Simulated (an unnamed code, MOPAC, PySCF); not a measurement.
Quantity: isomer energy relative to the lowest isomer of its set, in kcal/mol, for 25 gas-phase cases. Each level is set beside frozen-core CCSD(T)/cc-pVTZ (unnamed code) at the same geometry; that level has limits of its own, so these are differences and not errors against nature. The cases were drawn at random from main-group species without core potentials whose T1 diagnostic is under 0.02 (0.04 for open shells) and whose DFT solution showed no instability where it was tested. HF, MP2 and DFT values come from PySCF or the unnamed code, semi-empirical ones (differences of heats of formation) from MOPAC.

```
case                                                                                                                           reference level  PBE-D3(BJ)/def2-TZVP
-----------------------------------------------------------------------------------------------------------------------------  ---------------  --------------------
`C=C(O)C[SiH3]` (C–C–O–H torsion 0°, O–C–C–Si torsion -69°) against `C/C(O)=C/[SiH3]` (C–C–O–H torsion 180°)                              1.79                  2.05
`[SiH3][SiH]1C=CC=C1` against `[SiH3]C1=CC=C[SiH2]1`                                                                                      0.71                 -1.51
`B/C(C)=C/C` against `BC=C(C)C`                                                                                                           2.68                  2.97
`C/C=C/Cl` against `C=C(C)Cl`                                                                                                             2.12                  1.81
`ClC1=C[SiH2]C=C1` against `Cl[SiH]1C=CC=C1`                                                                                              34.5                  31.5
`O/C=C\C[SiH3]` (H–O–C–C torsion 4°, C–C–C–Si torsion -89°) against `C/C(O)=C/[SiH3]` (C–C–O–H torsion 180°)                              5.59                  4.95
`O=CCC=O` (O–C–C–C torsion -70°, C–C–C–O torsion -126°) against `C=CC(=O)O` (C–C–C–O torsion 180°, O–C–O–H torsion 0°)                    16.9                  15.8
`OCC1=CO1` against `C=CC(=O)O` (C–C–C–O torsion 180°, O–C–O–H torsion 0°)                                                                 99.3                  95.0
`CSC` against `CCS` (C–C–S–H torsion 62°)                                                                                                 2.32                  0.95
`C=C(O)S` (S–C–O–H torsion 180°, O–C–S–H torsion -180°) against `CC(=O)S` (O–C–S–H torsion 180°)                                          20.0                  22.2
`O=C[C@@H]1CO1` (O–C–C–O torsion 155°) against `C=CC(=O)O` (C–C–C–O torsion 180°, O–C–O–H torsion 0°)                                     37.7                  35.0
`C/C=C\N` against `C=C(C)N`                                                                                                               3.13                  2.43
`BC(=C)CC` against `BC=C(C)C`                                                                                                             4.94                  7.11
`B/C=C/CC` against `BC=C(C)C`                                                                                                             2.59                  3.84
`B/C=C(/C)C=C` against `B/C=C/C=C/C`                                                                                                      1.94                  3.17
`[SiH3]C1=C[SiH2]C=C1` against `[SiH3]C1=CC=C[SiH2]1`                                                                                     3.25                  3.45
`Bc1ccoc1F` against `Bc1ccc(F)o1`                                                                                                         2.21                  4.38
`C/C(O)=C\C#N` against `CC(=O)CC#N`                                                                                                       5.78                  4.09
`B/C=C/C(=C)C` against `B/C=C/C=C/C`                                                                                                      0.15                  1.60
`C/C=C\Cl` against `C=C(C)Cl`                                                                                                             1.67                  1.07
`C/C=C/N` against `C=C(C)N`                                                                                                               3.26                  2.77
`C=CCN` against `C=C(C)N`                                                                                                                 8.56                  10.9
`[SiH3][SiH]([SiH3])S` (Si–Si–S–H torsion 62°) against `[SiH3][SiH2][SiH2]S` (Si–Si–Si–S torsion 49°, Si–Si–S–H torsion 179°)             0.15                 -0.24
`ClC1=CC=C[SiH2]1` against `Cl[SiH]1C=CC=C1`                                                                                              37.3                  34.1
`C=C=C` against `C#CC`                                                                                                                    1.21                 -3.24
```

| level | cases | mean signed difference | mean absolute difference | largest |
|---|---|---|---|---|
| B3LYP-D3(BJ)/def2-TZVP | 14 | -0.11 | 0.94 | -3.33 |
| M06-2X/def2-TZVP | 5 | +0.10 | 0.39 | +0.70 |
| PBE-D3(BJ)/def2-TZVP | 25 | -0.54 | 1.63 | -4.45 |
| PBE0-D3(BJ)/def2-TZVP | 4 | -0.26 | 0.30 | -0.51 |
| TPSSh-D3(BJ)/def2-TZVP | 4 | +1.08 | 1.30 | +2.57 |
| ωB97X-D3(BJ)/def2-TZVP | 4 | +0.03 | 0.06 | +0.13 |
| frozen-core MP2/cc-pVTZ | 25 | +0.34 | 0.49 | +3.36 |
| B3LYP/3-21G | 25 | +1.05 | 2.05 | +11.7 |
| B3LYP/6-311+G** | 25 | -0.02 | 0.99 | -2.81 |
| B3LYP/6-31G* | 25 | +0.06 | 1.81 | +5.97 |
| B3LYP/LANL2DZ | 11 | -1.71 | 2.06 | -6.04 |
| BP86/6-31G* | 25 | -0.46 | 2.25 | +6.66 |
| M06-2X/6-31G* | 25 | -0.12 | 1.16 | -6.24 |
| PBE/6-31G* | 25 | -0.52 | 2.32 | -7.03 |
| SVWN5/6-31G* | 25 | -0.34 | 1.97 | -5.81 |
| frozen-core MP2/6-31G* | 25 | +0.31 | 1.68 | +6.09 |
| HF/3-21G | 25 | +1.99 | 2.62 | +19.7 |
| HF/6-31G* | 25 | +1.26 | 2.17 | +14.5 |
| HF/STO-3G | 25 | -1.77 | 4.12 | -30.8 |
| HF/cc-pVTZ | 25 | +1.28 | 1.61 | +11.5 |
| AM1 | 25 | -1.79 | 4.08 | +17.3 |
| PM3 | 25 | -2.19 | 3.47 | -17.3 |
| PM6 | 25 | -0.58 | 3.50 | +16.6 |
| PM7 | 25 | -1.07 | 3.29 | +11.2 |

PBE-D3(BJ)/def2-TZVP lies farthest off for `C=C=C` against `C#CC` (-4.45 kcal/mol); `OCC1=CO1` against `C=CC(=O)O` (C–C–C–O torsion 180°, O–C–O–H torsion 0°) (-4.30 kcal/mol); `ClC1=CC=C[SiH2]1` against `Cl[SiH]1C=CC=C1` (-3.19 kcal/mol). It lies closest for `[SiH3]C1=C[SiH2]C=C1` against `[SiH3]C1=CC=C[SiH2]1` (+0.20 kcal/mol); `C=C(O)C[SiH3]` (C–C–O–H torsion 0°, O–C–C–Si torsion -69°) against `C/C(O)=C/[SiH3]` (C–C–O–H torsion 180°) (+0.25 kcal/mol); `B/C(C)=C/C` against `BC=C(C)C` (+0.29 kcal/mol).
